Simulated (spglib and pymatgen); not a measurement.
This cell was written in a non-standard basis with a shifted origin.

```
CELL_PARAMETERS angstrom
     -0.69235     4.00634    -8.54729
      6.24234    -0.11933    16.03770
      3.36887    -1.80165     7.90948
ATOMIC_POSITIONS crystal
  Tm 0.21897 0.91375 0.91255
  Tm 0.66238 0.02694 0.79936
  Tm 0.44067 0.47034 0.35595
```

Task: What is the symmetry of this crystal? Give space group, standard cell and sites.

Result: Trigonal, point group -3m, Pearson symbol hR3; the primitive cell holds 3 atoms. Sites, in one of the equivalent choices of origin:

Space group R-3m, hexagonal axes (No. 166); a = 3.526 Å, b = 3.526 Å, c = 25.634 Å, α = 90.00°, β = 90.00°, γ = 120.00°

| atom | site | symmetry | x | y | z |
|---|---|---|---|---|---|
| Tm | 3a | -3m | 0.0000 | 0.0000 | 0.0000 |
| Tm | 6c | 3m | 0.0000 | 0.0000 | 0.2217 |

Coordinates from mp-1018122 of the Materials Project (computed, not measured). By spglib and pymatgen, symprec 0.01 Å.
